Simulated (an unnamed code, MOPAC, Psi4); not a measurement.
Reaction (SMILES): CC(C)(C)[SiH3] -> [SiH3] (SiH3) + C[C](C)C (the C-Si bond breaks)

Wanted: bond dissociation energy (enthalpy at 298 K), in kcal/mol. Conventions: 6-311+G** with 5d, 6d on Na to Ar in the unnamed code; no dispersion term unless named; non-relativistic; UHF or UKS for open shells; six Cartesian d functions in 6-31G* and its kin unless marked 5d; spin-orbit terms left out; frozen cores in correlated levels. Basis-set limits of correlation are two-point, X^-3; Hartree-Fock from the larger set. The bracket is a focal-point correction in the basis named. Ab initio and DFT rows: single points at B3LYP-D3(BJ) geometries (unnamed code), with unscaled harmonic terms from B3LYP/6-31G* (unnamed code) at its own minima. Semi-empirical rows: MOPAC heats of formation at their own minima for 298 K.

Coupled cluster (unnamed code) is a level with limits of its own, used here on species with T1 under 0.025 (0.045 for open shells) and stable references: RI-MP2/CBS(cc-pV(T+d)Z,cc-pV(Q+d)Z)+[CCSD(T)-MP2]/cc-pV(D+d)Z.

Value to compare with, RI-MP2/CBS(cc-pV(T+d)Z,cc-pV(Q+d)Z)+[CCSD(T)-MP2]/cc-pV(D+d)Z (unnamed code): 80.7 kcal/mol.

| level | program | bond dissociation energy (enthalpy at 298 K) (kcal/mol) | difference |
|---|---|---|---|
| PM6 | MOPAC | 64.4 | -16.3 |
| HF/6-31G* | unnamed code | 50.7 | -30.0 |
| PBE/STO-3G | unnamed code | 103.9 | 23.2 |
| PBE/3-21G | unnamed code | 75.1 | -5.6 |
| PBE/6-31G* | unnamed code | 70.4 | -10.3 |
| BLYP/6-31G* | unnamed code | 65.0 | -15.7 |
| B3LYP/6-31G | unnamed code | 61.9 | -18.8 |
| B3LYP/6-31G* | unnamed code | 67.9 | -12.8 |
| B3LYP/6-31G** | unnamed code | 67.6 | -13.1 |
| wB97X-D/6-311+G** | Psi4 | 75.6 | -5.1 |
| B3LYP/def2-TZVPD | unnamed code | 67.2 | -13.5 |
| B3LYP-D3(BJ)/def2-TZVPD | unnamed code + dftd3 | 73.0 | -7.7 |

Among the 10 habitual levels, HF/6-31G* lies farthest from RI-MP2/CBS(cc-pV(T+d)Z,cc-pV(Q+d)Z)+[CCSD(T)-MP2]/cc-pV(D+d)Z (unnamed code) (-30.0 kcal/mol); 1 of 10 lie above it, and their mean absolute difference is 15.1 kcal/mol, the median 14.4. One case shows no general order.

The levels are drawn from those run, B3LYP/6-31G* more often than the rest, none by its result; left out are runs that failed, that the program found above a lower state of the same kind, or whose <S^2> lies over 0.5 above the pure value.
